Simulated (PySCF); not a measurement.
Gas-phase reaction: 2 ZrCl3OH + 4 OH + ZrO2 = 3 ZrCl2(OH)2 + O2

Computed with PySCF (xtb for GFN2) and rigid-rotor harmonic-oscillator thermochemistry at 1 bar. † marks an energy on the PBE0/def2-TZVP geometry and frequencies; other levels use their own. MP2 and CCSD(T) freeze the core. Open shells (unrestricted): OH (multiplicity 2), O2 (multiplicity 3); the rest are closed-shell singlets. GFN2 has no spin-polarisation term. Spin-orbit splitting is ignored; it lowers the true energy and changes the entropy of OH. B3LYP is the form with VWN-RPA correlation. Zr: scalar-relativistic def2 core potential, no spin-orbit coupling. ZrCl3OH, ZrCl2(OH)2: computed as isolated molecules; such fragments, hydroxides, amides, oligomers or adducts are transient or little studied in the gas. MP2 isn't extrapolated to the basis-set limit. CCSD(T) isn't extrapolated to the basis-set limit. Warning, large T1 diagnostic: ZrO2 (CCSD(T)/def2-SVP†).

| level | ΔH°(298 K), kJ |
|---|---|
| B3LYP/def2-TZVP† | -1241 |
| CCSD(T)/def2-SVP† | (withheld) |
| GFN2-xTB | (withheld) |
| HF/def2-TZVP† | (withheld) |
| M06-2X/def2-TZVP† | -1305 |
| MP2/def2-SVP† | -1304 |
| PBE/def2-TZVP† | -1279 |
| LDA/def2-TZVP† | -1523 |
| ωB97M-V/def2-TZVP† | (withheld) |
| ωB97X-V/def2-TZVP† | -1309 |

Fill in the missing entries.


- CCSD(T)/def2-SVP†, ΔH°(298 K), kJ: -1275
- GFN2-xTB, ΔH°(298 K), kJ: -1659
- HF/def2-TZVP†, ΔH°(298 K), kJ: -1030
- ωB97M-V/def2-TZVP†, ΔH°(298 K), kJ: -1300
